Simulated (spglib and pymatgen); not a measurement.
```cif
data_Cl8F4Tb4
_chemical_formula_sum 'Tb4 Cl8 F4'
_space_group_name_H-M_alt 'C2/c'
_space_group_IT_number 15
_space_group_name_Hall '-C 2yc'
_cell_length_a 8.87075
_cell_length_b 5.80382
_cell_length_c 6.81679
_cell_angle_alpha 90.000
_cell_angle_beta 109.568
_cell_angle_gamma 90.000
loop_
_atom_site_label
_atom_site_type_symbol
_atom_site_symmetry_multiplicity
_atom_site_Wyckoff_symbol
_atom_site_fract_x
_atom_site_fract_y
_atom_site_fract_z
_atom_site_occupancy
Tb1 Tb 4 e 0.00000 0.23169 0.75000 1
Cl1 Cl 8 f 0.18960 0.47254 0.10685 1
F1 F 4 a 0.00000 0.00000 0.00000 1
```

Question: Which lines does a powder of this crystal give with Cu Kα radiation (λ = 1.54184 Å)?

Answer: Simulated powder pattern, Cu Kα, λ = 1.54184 Å (kinematic, ideal powder, no thermal factors, no anomalous dispersion; the 30 strongest lines at most, above 1 %, up to 2θ = 90°):

| 2θ (°) | d (Å) | I/Imax (%) | hkl |
|---|---|---|---|
| 20.98 | 4.235 | 100 | (-1 1 1) |
| 21.26 | 4.179 | 27 | (200) |
| 25.30 | 3.520 | 50 | (111) |
| 27.78 | 3.212 | 14 | (002) |
| 28.83 | 3.096 | 8.7 | (-2 0 2) |
| 30.45 | 2.936 | 7.2 | (-1 1 2) |
| 34.18 | 2.623 | 29 | (-3 1 1) |
| 35.75 | 2.512 | 10 | (310) |
| 37.74 | 2.384 | 28 | (220) |
| 40.77 | 2.213 | 13 | (202) |
| 41.96 | 2.153 | 22 | (022) |
| 42.41 | 2.131 | 17 | (311) |
| 42.70 | 2.117 | 26 | (-2 2 2) |
| 42.87 | 2.109 | 16 | (-1 1 3) |
| 43.01 | 2.103 | 12 | (-4 0 2) |
| 43.30 | 2.090 | 9.5 | (400) |
| 46.70 | 1.945 | 10.0 | (-3 1 3) |
| 49.35 | 1.847 | 7.0 | (-1 3 1) |
| 49.92 | 1.827 | 9.4 | (113) |
| 51.56 | 1.773 | 11 | (131) |
| 51.96 | 1.760 | 5.0 | (222) |
| 53.87 | 1.702 | 8.6 | (-2 0 4) |
| 54.08 | 1.696 | 5.4 | (420) |
| 54.22 | 1.692 | 6.6 | (-5 1 1) |
| 56.98 | 1.616 | 5.2 | (-3 3 1) |
| 59.83 | 1.546 | 6.1 | (-5 1 3) |
| 66.21 | 1.412 | 5.3 | (-3 3 3) |
| 66.56 | 1.405 | 5.9 | (024) |
| 69.35 | 1.355 | 7.4 | (422) |
| 72.00 | 1.312 | 6.3 | (-6 2 2) |

Structure: Materials Project mp-560119, relaxed with DFT. (spglib and pymatgen; tolerance 0.01 Å.)
